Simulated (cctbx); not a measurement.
## FeCo6As6Rh5: as given, inverted or twinned?

Space group Pmm2 (no. 25), a = 3.6720 Å, b = 10.2240 Å, c = 6.1560 Å, α = 90.00°, β = 90.00°, γ = 90.00°.

| atom | mult. | x | y | z | Ueq (Å²) |
| --- | --- | --- | --- | --- | --- |
| Rh1 | 1 | 1/2 | 1/2 | 0.2594 | 0.0071 |
| Rh2 | 2 | 0 | 0.6989 | 0.2111 | 0.0046 |
| Rh3 | 2 | 0 | 0.8028 | 0.7034 | 0.0080 |
| As1 | 2 | 1/2 | 0.6695 | 0.5080 | 0.0058 |
| As2 | 1 | 0 | 0 | 0.4953 | 0.0059 |
| As3 | 2 | 1/2 | 0.1599 | 0.0088 | 0.0056 |
| As4 | 1 | 0 | 1/2 | 0.9969 | 0.0083 |
| Co1 | 2 | 1/2 | 0.8719 | 0.3766 | 0.0071 |
| Co2 | 2 | 1/2 | 0.6296 | 0.8771 | 0.0085 |
| Co3 | 1 | 1/2 | 0 | 0.7452 | 0.0046 |
| Co4 | 1 | 0 | 1/2 | 0.5997 | 0.0059 |
| Fe1 | 1 | 0 | 0 | 0.0974 | 0.0090 |

This is a model crystal, built by substitution and not relaxed, with assumed displacement parameters.

Data sets are simulated with cctbx and refined with Bijvoet mates kept apart; Flack x is then fitted as the share of an inverted twin with the atoms fixed, Hooft y from the Bijvoet differences. The group is acentric but holds improper operations, so there is an absolute structure (orientation) and no hand.

Untwinned crystal. What Flack and Hooft values should come out?

| λ (Å) | extinction (unmodelled) | d min (Å) | top counts | error (%) | model | R1 | Flack x | s.u. | Hooft y | s.u. | pairs |
| --- | --- | --- | --- | --- | --- | --- | --- | --- | --- | --- | --- |
| 0.71073 | 0 | 0.77 | 5000 | 3 | as given | 0.0330 | 0.07 | 0.05 | 0.055 | 0.046 | 290 |
| 0.71073 | 0 | 0.77 | 5000 | 3 | inverted | 0.0472 | 0.91 | 0.05 | 0.945 | 0.046 | 290 |
| 1.54184 | 0 | 0.83 | 40000 | 2 | as given | 0.0159 | 0.001 | 0.01 | 0.004 | 0.006 | 232 |

With Mo Kα, x is within 3 s.u. of 0, so the absolute structure is right, though an s.u. above 0.04 can't exclude a small twin share. With Cu Kα, x is within 3 s.u. of 0, so the absolute structure is right. Inverting the model turns x into about 1 − x.

A further crystal gives:

```
  λ (Å)  extinction (unmodelled)  d min (Å)  top counts  error (%)     model      R1  Flack x  s.u.  Hooft y   s.u.  pairs
0.71073                        0       0.75        5000          3  as given  0.0422     0.56  0.05    0.514  0.045    317
```

**Question.** What is it?

It was simulated as an inversion twin with a fraction 0.5 of the inverted domain. Flack x is over 3 s.u. from both 0 and 1 and reads that fraction.

Measured cost of this study's runs, whether or not they are used above (cctbx, FeCo6As6Rh5), all on 1 thread of Arm Neoverse V2, shared host:

| run | runs | wall time |
| --- | --- | --- |
| simulated reflections | 3 | 0.19 s each |
| refinement | 3 | 0.36 to 0.62 s each |
| refinement (altered settings) | 1 | 0.6 s |

[Logs are printed without paths, hosts, clocks, repeated set-up lines and the standing remarks that a program may print on its own settings, such as how far it seeks lower states.]
